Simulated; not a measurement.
**Na3MoO4Cl (P4/nmm): the dielectric response by several routes**

How strongly does Na3MoO4Cl (P4/nmm) screen? Routes: perturbation theory, a sum over states and the RPA step of G0W0.

Method: linear response on PBE, plane waves, PAW.

## (1) The starting structure

The structure is tetragonal, space group P4/nmm (No. 129). Conventional cell: a = 7.494 Å, b = 7.494 Å, c = 5.341 Å, α = 90.00°, β = 90.00°, γ = 90.00°. Na has 4 O at 2.50 Å and 2 Cl at 2.78 Å nearest. Nearest to Na lie 4 O at 2.35 Å and 2 Cl at 2.58 to 2.76 Å. Mo has 4 O at 1.78 Å nearest. Nearest to Cl lie 6 Na at 2.58 to 2.78 Å. O has 1 Mo at 1.78 Å and 3 Na at 2.35 to 2.50 Å nearest. Farther neighbours and most contacts between anions are not listed.

Geometry: measured cell, ions relaxed with PBE. The runs that relaxed it are not among those shown.

## (2) Response to a homogeneous field

ε∞ sets how strongly the crystal screens. Perturbation theory gives it with local fields and without a sum over empty bands.

This step: dielectric response by perturbation theory, PBE, plane waves, PAW; PAW set soft_1.

Input file input.yaml:

```yaml
crystal:
  lattice:
    - [7.4942, 0.0, 0.0]
    - [0.0, 7.4942, 0.0]
    - [0.0, 0.0, 5.3409]
  atoms:
    - { symbol: Na, position: [0.75, 0.75, 0.0] }
    - { symbol: Na, position: [0.75, 0.25, 0.0] }
    - { symbol: Na, position: [0.25, 0.25, 0.0] }
    - { symbol: Na, position: [0.25, 0.75, 0.0] }
    - { symbol: Na, position: [0.5, 0.0, 0.6389095619] }
    - { symbol: Na, position: [0.0, 0.5, 0.3610904381] }
    - { symbol: Mo, position: [0.0, 0.0, 0.5] }
    - { symbol: Mo, position: [0.5, 0.5, 0.5] }
    - { symbol: Cl, position: [0.5, 0.0, 0.155433647] }
    - { symbol: Cl, position: [0.0, 0.5, 0.844566353] }
    - { symbol: O, position: [0.810272275, 0.0, 0.7004856242] }
    - { symbol: O, position: [0.5, 0.310272275, 0.7004856242] }
    - { symbol: O, position: [0.189727725, 0.0, 0.7004856242] }
    - { symbol: O, position: [0.5, 0.689727725, 0.7004856242] }
    - { symbol: O, position: [0.310272275, 0.5, 0.2995143758] }
    - { symbol: O, position: [0.0, 0.189727725, 0.2995143758] }
    - { symbol: O, position: [0.689727725, 0.5, 0.2995143758] }
    - { symbol: O, position: [0.0, 0.810272275, 0.2995143758] }
kpoints:
  mp_grid: { grid: [4, 4, 4] }
hamiltonian:
  xc: pbe
  pseudopotentials: { kind: paw, paw: { folder: soft_1 } }
scf:
  occupations: { method: fixed }
dielectric: {}
```

The run is started by

```bash
> dft run input.yaml --threads 2 --pin off --max-ram 92160MiB --backend cuda --events-out ev --progress --plain --runs-dir out --devices 1 --max-vram 13GiB
```

Numbers of over 12 decimals in the logs are rounded to 6 here.

The log of the run:

```text
GPUs: using 1 of 1 available (devices: 1).
Engine: dft, x86_64-unknown-linux-gnu
Pseudopotentials: kind: paw
Pseudopotential: Na, paw, valence charge 9, recommended cutoff 420 eV (normal), soft_1/Na.paw
Pseudopotential: Mo, paw, valence charge 14, recommended cutoff 420 eV (normal), soft_1/Mo.paw
Pseudopotential: Cl, paw, valence charge 7, recommended cutoff 420 eV (normal), soft_1/Cl.paw
Pseudopotential: O, paw, valence charge 6, recommended cutoff 420 eV (normal), soft_1/O.paw
Functional definition: PBE
  parameter kappa = 0.804
  parameter beta = 0.066725
  exchange = pbe_x(kappa = kappa, mu = beta*pi^2/3)
  correlation = pbe_c(beta = beta)
device memory: the entry about to start is reckoned to put 3.7 GiB on a device that reports 45.7 GiB free (of which the cap on the GPU budget leaves the run 13.0 GiB)
GPU FFT provider: cuFFT
GPU libraries: cuBLAS 13.8.2, cuFFT 12.4.0, cuSOLVER 12.3.4
Crystal: 18 atoms, lattice volume = 299.961 Å³
Basis set: ecut = 420 eV, 5889 PW (Γ), exchange–correlation on 108×108×72 points (8 copies of the dense FFT grid, shifted against one another)
Bands: 90, of which v1, the nominal top of the filled ones, is band 72 counted from 1 (71 counted from 0)
Symmetry: 16 space group operations
k-points: 30 of 64 (irreducible under 2 space group operations, time reversal used)
Non-local potential: Na, projectors of the file, l = 0: 3, l = 1: 2, l = 2: 1
Non-local potential: Mo, projectors of the file, l = 0: 3, l = 1: 2, l = 2: 2, l = 3: 1
Non-local potential: Cl, projectors of the file, l = 0: 2, l = 1: 2, l = 2: 1
Non-local potential: O, projectors of the file, l = 0: 2, l = 1: 2, l = 2: 1
PAW form: soft (Blöchl's): semilocal exchange-correlation on the pseudo side does not see the compensation charge
PAW one-centre angular grid: Na, 110 points (default); XC on 64 Gauss nodes
PAW one-centre angular grid: Mo, 590 points (default); XC on 64 Gauss nodes
PAW one-centre angular grid: Cl, 110 points (default); XC on 64 Gauss nodes
PAW one-centre angular grid: O, 110 points (default); XC on 64 Gauss nodes
Initial density: superposition of atomic densities (chi_scale 0.1, normalization cell, long waves kept (reshape's long-wave potential 0.04 eV rms))
Initial wavefunctions: pseudopotential atomic-orbital guess
GPU buffer pool allocated for 104976 grid points (all kernels)
GPU transforms: local potential and band sums: pruned to the plane-wave sphere, on 54×54×36
Functional: x = pbe(κ = 0.804, μ = 0.219515), c = pbe(β = 0.066725)
SCF iter   1: F=—  HF=-25559.555584 eV  |F-HF|=—  |Δ(HF+E_count)|=         —  Δρ=1.02e-1  dr2=4.77e1  ethr=3.10e-3  ⟨swp⟩=5.1  Hψ=8222  notcnv=0  defer=429
preconditioner: auto → Resta (q_TF=auto, 2.414 Å⁻¹)  ε∞=3.4  [insulator: Δε(μ)=4.501 eV  Ē_g=12.448 eV  n_scr=68 (ndim 8)  ℏωp=19.2 eV  f_vac=0.000  ε∞_Penn≈3.4]
SCF iter   2: F=—  HF=-25548.293205 eV  |F-HF|=—  |Δ(HF+E_count)|=    1.13e1  Δρ=5.83e-2  dr2=8.55e0  ethr=3.10e-3  ⟨swp⟩=3.2  Hψ=5538  notcnv=0  defer=424
SCF iter   3: F=—  HF=-25546.643419 eV  |F-HF|=—  |Δ(HF+E_count)|=    1.65e0  Δρ=2.32e-2  dr2=2.66e0  ethr=3.10e-3  ⟨swp⟩=2.0  Hψ=4420  notcnv=0  defer=413
SCF iter   4: F=—  HF=-25546.145326 eV  |F-HF|=—  |Δ(HF+E_count)|=   4.98e-1  Δρ=1.08e-2  dr2=5.58e-1  ethr=1.85e-3  ⟨swp⟩=2.0  Hψ=3278  notcnv=0  defer=449
SCF iter   5: F=—  HF=-25546.001035 eV  |F-HF|=—  |Δ(HF+E_count)|=   1.44e-1  Δρ=2.55e-3  dr2=4.13e-2  ethr=3.87e-4  ⟨swp⟩=2.1  Hψ=4388  notcnv=0  defer=469
SCF iter   6: F=—  HF=-25546.002854 eV  |F-HF|=—  |Δ(HF+E_count)|=   1.82e-3  Δρ=7.54e-4  dr2=2.64e-3  ethr=2.87e-5  ⟨swp⟩=2.4  Hψ=4089  notcnv=0  defer=480
SCF iter   7: F=—  HF=-25546.003508 eV  |F-HF|=—  |Δ(HF+E_count)|=   6.54e-4  Δρ=1.18e-4  dr2=5.08e-5  ethr=1.83e-6  ⟨swp⟩=2.0  Hψ=4082  notcnv=0  defer=479
SCF iter   8: F=—  HF=-25546.003299 eV  |F-HF|=—  |Δ(HF+E_count)|=   2.09e-4  Δρ=4.74e-5  dr2=1.23e-5  ethr=3.53e-8  ⟨swp⟩=2.0  Hψ=3430  notcnv=0  defer=421
SCF iter   9: F=—  HF=-25546.003883 eV  |F-HF|=—  |Δ(HF+E_count)|=   5.84e-4  Δρ=9.84e-6  dr2=4.73e-7  ethr=8.53e-9  ⟨swp⟩=2.0  Hψ=3237  notcnv=0  defer=419
SCF iter  10: F=—  HF=-25546.003883 eV  |F-HF|=—  |Δ(HF+E_count)|=   2.13e-7  Δρ=2.41e-6  dr2=2.70e-8  ethr=3.28e-10  ⟨swp⟩=2.0  Hψ=3072  notcnv=0  defer=419
SCF iter  11: F=—  HF=-25546.003883 eV  |F-HF|=—  |Δ(HF+E_count)|=   2.59e-8  Δρ=8.47e-7  dr2=2.33e-9  ethr=1.87e-11  ⟨swp⟩=2.2  Hψ=3686  notcnv=0  defer=419
SCF iter  12: F=—  HF=-25546.003883 eV  |F-HF|=—  |Δ(HF+E_count)|=   1.30e-9  Δρ=1.83e-7  dr2=1.60e-10  ethr=1.62e-12  ⟨swp⟩=2.0  Hψ=3187  notcnv=0  defer=419
SCF iter  13: F=-25546.003883 eV  HF=-25546.003883 eV  |F-HF|=1.09e-11  |Δ(HF+E_count)|=  1.16e-10  Δρ=4.42e-8  dr2=8.32e-12  ethr=1.00e-12  ⟨swp⟩=11.3  Hψ=10635  notcnv=0
SCF 1 converged in 13 iterations: F = -25546.003883 eV  dr2 = 8.32e-12
  greatest PAW one-centre occupation: 0.999 electrons in one spin orbital (limit 2), on the Na atom at site 5 (counted from 0), in its partial waves of l = 0
the response reads at least the filled bands of the reference SCF and the lowest empty band at each k-point, and that SCF's band table does not vouch for those bands. The notice of the band table in this run's record says why
device memory: the entry about to start is reckoned to put 0.1 GiB (of the 0.4 GiB reckoned in all, the device holds 0.3 GiB already) on a device that reports 44.9 GiB free (of which the cap on the GPU budget leaves the run 12.8 GiB)
device memory: the entry about to start is reckoned to put 3.5 GiB (of the 3.8 GiB reckoned in all, the device holds 0.3 GiB already) on a device that reports 44.9 GiB free (of which the cap on the GPU budget leaves the run 12.7 GiB)
DFPT response loops at Γ: preconditioner auto → Resta (q_TF=auto, 2.414 Å⁻¹)  ε∞=3.7 (no band partly filled); β = 1.00, the filter's whole step (`scf.mixing.beta` (0.50) is not read by the response loops at its default; to damp them type it under 1.00, their step now; it binds the ground state too); Broyden in place of MSR1
SCF converged after 13 iterations
Free energy (F): -25546.003883 eV
Harris-Foulkes:  -25546.003883 eV  (|F-HF|=1.09e-11)
Internal energy: -25546.003883 eV  (E = F + TS)
E sigma→0 (E₀):  -25546.003883 eV
Fermi energy:    2.403908 eV
--- Per-component energies (eV) ---
  E_band       = -2012.176416
  E_kinetic    = 3175.432459
  E_local      = -15695.046350  (includes V_loc(G=0)·N_el)
  E_nonlocal   = 2440.896365
  E_hartree    = 5506.443918
  E_xc         = -1364.123300
  E_vxc        = -1689.889741  (∫ρ·V_xc dr)
  E_paw        = -10797.908301  (= ΣΔE_a)
  E_vpaw       = -1256.463618  (= ΣTr[D̂ρ^β])
  E_aug_tail   = 0.006583  (compensation charges beyond the density's cutoff)
  E_ewald      = -8811.705256
  E_smearing   = -0.000000  (= −TS)
  E_closure    = 0.000000  (closes the sum)
  Σ components = -25546.003883   (vs F -25546.003883, Δ=0.00e0)
--- Band table (eV; the first three rows and the last of 30) ---
  k-point 0: bands = [... 68 lower, 2.1109, 2.2568, 2.2568, 2.3807, 6.7177, 6.7806, 7.0831, 7.2310, ... 14 higher]
  k-point 1: bands = [... 68 lower, 2.2291, 2.3276, 2.3276, 2.3706, 6.8096, 7.0056, 7.2358, 7.2439, ... 14 higher]
  k-point 2: bands = [... 68 lower, 2.3237, 2.3604, 2.4011, 2.4011, 6.9021, 7.1382, 7.2566, 7.3676, ... 14 higher]
  k-point 29: bands = [... 68 lower, 2.1883, 2.1883, 2.4039, 2.4039, 7.0364, 7.0364, 7.3336, 7.3336, ... 14 higher]
--- Dielectric response (ions clamped): 2 representative field directions + reference, on 30 of 64 k-points (Σ response iterations 21) ---
  k mesh reduced under 2 symmetry operations, with k and −k counted as one. Each operation leaves every solved perturbation unchanged. A smaller set is not considered because the run solves the response to a homogeneous field
  ε∞ (high-frequency dielectric tensor):
        2.662663     0.000000     0.000000
        0.000000     2.662663     0.000000
        0.000000     0.000000     2.673272
  Born effective charges Z* (e; rows j = field, columns β = displacement):
    site 0:
         1.13260    0.11091   -0.13886
         0.11091    1.13260    0.13886
         0.14334   -0.14334    1.28306
    site 1:
         1.13260   -0.11091   -0.13886
        -0.11091    1.13260   -0.13886
         0.14334    0.14334    1.28306
    site 2:
         1.13260    0.11091    0.13886
         0.11091    1.13260   -0.13886
        -0.14334    0.14334    1.28306
    site 3:
         1.13260   -0.11091    0.13886
        -0.11091    1.13260    0.13886
        -0.14334   -0.14334    1.28306
    site 4:
         1.24700    0.00000   -0.00000
         0.00000    1.24700   -0.00000
         0.00000    0.00000    1.04132
    site 5:
         1.24700    0.00000   -0.00000
         0.00000    1.24700    0.00000
        -0.00000   -0.00000    1.04132
    site 6:
         3.15978    0.00000   -0.00000
         0.00000    3.15978    0.00000
        -0.00000   -0.00000    3.17747
    site 7:
         3.15978    0.00000   -0.00000
         0.00000    3.15978   -0.00000
         0.00000   -0.00000    3.17747
    site 8:
        -1.11080    0.00000   -0.00000
         0.00000   -1.11080    0.00000
         0.00000    0.00000   -1.01001
    site 9:
        -1.11080    0.00000   -0.00000
         0.00000   -1.11080   -0.00000
        -0.00000    0.00000   -1.01001
    site 10:
        -1.99365    0.00000    0.96926
         0.00000   -0.78694   -0.00000
         0.81073    0.00000   -1.44373
    site 11:
        -0.78694    0.00000   -0.00000
         0.00000   -1.99365    0.96926
         0.00000    0.81073   -1.44373
    site 12:
        -1.99365    0.00000   -0.96926
[...]
site 13:
[...]
site 14:
        -1.99365    0.00000   -0.96926
         0.00000   -0.78694    0.00000
        -0.81073    0.00000   -1.44373
    site 15:
        -0.78694    0.00000   -0.00000
         0.00000   -1.99365    0.96926
        -0.00000    0.81073   -1.44373
    site 16:
        -1.99365    0.00000    0.96926
         0.00000   -0.78694    0.00000
         0.81073    0.00000   -1.44373
    site 17:
        -0.78694    0.00000   -0.00000
         0.00000   -1.99365   -0.96926
        -0.00000   -0.81073   -1.44373
  Z* charge neutrality: 1.546e-4 e pre-enforcement
  k-mesh period / interband length: 21.4 Å / 0.99 Å = 21.50 at k = (0.0000, 0.0000, 0.0000), direct gap 4.337 eV — 14 or more, which is no proof of convergence
```

Run time: 33 s. Hardware: 1 × NVIDIA H100 80GB HBM3 (shared by 6 runs) with 2 threads of AMD EPYC 7R13 (Zen 3), shared host; peak memory 3 GiB; 54 s of CPU time.

Reading the cycles: dr2 is the Hartree energy of the density residual (eV), the measure of convergence; HF is the Harris–Foulkes estimate of the energy, which meets the free energy F at convergence.

One over ε∞ averages 0.38, above the quarter of exact exchange in PBE0, which should therefore fall short.

High-frequency dielectric tensor:

```
2.66 0.00 0.00
0.00 2.66 0.00
0.00 0.00 2.67
```

Born effective charge (e), principal values of the symmetric part by kind of site:

```csv
atom,atoms with these values,low,middle,high,mean
Na1,4,1.02,1.24,1.28,1.18
Na5,2,1.04,1.25,1.25,1.18
Mo7,2,3.16,3.16,3.18,3.17
Cl9,2,-1.11,-1.11,-1.01,-1.08
O11,8,-2.65,-0.79,-0.79,-1.41
```

In full for Na1:

```
 1.13  0.11 -0.14
 0.11  1.13  0.14
 0.14 -0.14  1.28
```

## (3) Independent-particle spectrum

The independent-particle spectrum shows where the oscillator strength lies, before excitons and local fields.

This step: independent-particle optics on PBE, plane waves, PAW; PAW set soft_1.

Edit input.yaml of step 2 so:

```diff
@@ -31,2 +31,4 @@
   occupations: { method: fixed }
-dielectric: {}
+  n_extra_bands: 205
+output:
+  optics: { e_range: [0, 25], de: 0.1, sigma: 0.2 }
```

The log of the run:

```text
[...]
GPUs: using 1 of 1 available (devices: 1).
[...]
GPU FFT provider: cuFFT
GPU libraries: cuBLAS 13.8.2, cuFFT 12.4.0, cuSOLVER 12.3.4
Crystal: 18 atoms, lattice volume = 299.961 Å³
Basis set: ecut = 420 eV, 5889 PW (Γ)
Bands: 277, of which v1, the nominal top of the filled ones, is band 72 counted from 1 (71 counted from 0)
Symmetry: 16 space group operations
[...]
k-points: 18 of 64
[...]
GPU buffer pool allocated for 104976 grid points (all kernels)
[...]
SCF iter   1: F=—  HF=-25559.569722 eV  |F-HF|=—  |Δ(HF+E_count)|=         —  Δρ=1.02e-1  dr2=4.77e1  ethr=3.10e-3  ⟨swp⟩=4.0  Hψ=17812  notcnv=0  defer=3572
[...]
SCF iter  14: F=-25546.003550 eV  HF=-25546.003550 eV  |F-HF|=0.00e0  |Δ(HF+E_count)|=  3.64e-12  Δρ=2.53e-8  dr2=1.93e-12  ethr=1.00e-12  ⟨swp⟩=12.4  Hψ=38915  notcnv=0
SCF 1 converged in 14 iterations: F = -25546.003550 eV  dr2 = 1.93e-12
[...]
Optics k sum: 0 of 18 k-points
Optics k sum: 1 of 18 k-points
[...]
Optics k sum: 18 of 18 k-points
[...]
SCF converged after 14 iterations
Free energy (F): -25546.003550 eV
[...]
Internal energy: -25546.003550 eV  (E = F + TS)
E sigma→0 (E₀):  -25546.003550 eV
Fermi energy:    2.404030 eV
[...]
--- Band table (eV; the first three rows and the last of 18) ---
  k-point 0: bands = [... 68 lower, 2.1110, 2.2569, 2.2569, 2.3808, 6.7177, 6.7807, 7.0832, 7.2311, ... 201 higher]
  k-point 1: bands = [... 68 lower, 2.2292, 2.3277, 2.3277, 2.3707, 6.8097, 7.0057, 7.2360, 7.2440, ... 201 higher]
  k-point 2: bands = [... 68 lower, 2.3238, 2.3604, 2.4012, 2.4012, 6.9021, 7.1383, 7.2567, 7.3677, ... 201 higher]
  k-point 17: bands = [... 68 lower, 2.1883, 2.1883, 2.4040, 2.4040, 7.0365, 7.0365, 7.3337, 7.3337, ... 201 higher]
```

Elapsed: 51 s, on 1 × NVIDIA H100 80GB HBM3 (shared by 6 runs) with 2 threads; peak memory 3.8 GiB; 57 s of CPU time.

Numbers from this step:

```
ε∞ without local fields (xx, yy, zz)                                   : 3.378, 3.378, 3.526
electrons in the f-sum (xx, yy, zz)                                    : 85.21, 85.21, 85.17
bands in the explicit sum (the static value is completed to all bands) : 277
```

The sum gives ε∞ = 3.38 and 3.53 without local fields.

The ε₂ has structure finer than the step of the table below, so its rows give means over 1 eV, whole bins alone (the curve runs from 0 to 25 eV). Peaks (eV: height): xx=yy 4.9: 6.52, 7.0: 4.17, 9.5: 3.83; zz 4.9: 6.47, 6.9: 6.25, 7.9: 5.42, 9.7: 3.39, 11.6: 3.42.

Independent particles, no local fields, Gaussian width 0.2 eV. Table of ε₂ by photon energy; means over each step:

```
photon energy (eV)   xx=yy     zz
                 3       0      0
                 4  0.0699  0.105
                 5    3.61   4.09
                 6    1.87   1.75
                 7    3.73   4.70
                 8    3.20   3.65
                 9    2.93   1.96
                10    2.78   2.70
                11    2.25   2.57
                12    1.74   2.59
                13    1.30   1.53
                14    1.10  0.858
                15   0.962  0.823
                16   0.944  0.796
                17   0.884  0.660
                18   0.782  0.576
                19   0.597  0.497
                20   0.693  0.715
                21   0.508  0.587
                22   0.535  0.630
                23   0.402  0.436
                24   0.371  0.388
```

[end of part 1 of 2]

[Paths, hosts, dates, memory and timing lines, banners, echoed tables and standing remarks are left out of the program output.]

[Logs are printed without paths, hosts, clocks, repeated set-up lines and the standing remarks that a program may print on its own settings, such as how far it seeks lower states.]

[Runs of the session that timed out or met a known fault of the program may be left out.]

[Cells called generated may have been cut or substituted from an entry of the Crystallography Open Database or the Materials Project.]

[Hosts, paths, dates, database ids (printed as entryN), source tags and the programs' standing remarks are cut or masked in the printed files.]
